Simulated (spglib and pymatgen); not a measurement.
This cell was written in a non-standard basis with a shifted origin.

```xyz
12
Lattice="0.0000 0.0000 -7.4760 -5.6537 0.0000 -7.4760 2.8268 4.8962 7.4760" Properties=species:S:1:pos:R:3 pbc="T T T"
Al     1.0929     2.8872    -1.4099
Mo    -1.7340     4.5193     0.2721
Mo    -1.7340     1.2551    -3.0921
O     -1.7340     1.2551    -4.8422
O     -0.2444     2.1151    -2.5353
O     -1.7340     4.5193    -5.4537
O     -3.2235     3.6593    -7.7605
O      1.0929     4.4314    -2.5353
O     -4.5608     1.3430    -7.7605
O     -0.2444     3.6593    -0.2845
O     -3.2235     2.1151   -10.0113
Rb     1.0929     2.8872     2.3281
```

**Question.** Find the space group, the conventional cell and the occupied Wyckoff positions.

**Answer.** Trigonal, point group -3m, Pearson symbol hP12; the primitive cell holds 12 atoms. Sites, in one of the equivalent choices of origin:

Space group P-3m1 (No. 164); a = 5.654 Å, b = 5.654 Å, c = 7.476 Å, α = 90.00°, β = 90.00°, γ = 120.00°

| atom | site | symmetry | x | y | z |
|---|---|---|---|---|---|
| Rb | 1a | -3m. | 0.0000 | 0.0000 | 0.0000 |
| Al | 1b | -3m. | 0.0000 | 0.0000 | 0.5000 |
| Mo | 2d | 3m. | 0.3333 | 0.6667 | 0.2750 |
| O | 6i | .m. | 0.1577 | 0.3154 | 0.3495 |
| O | 2d | 3m. | 0.3333 | 0.6667 | 0.0409 |

Coordinates from mp-1209248 of the Materials Project (computed, not measured). (spglib and pymatgen; tolerance 0.01 Å.)
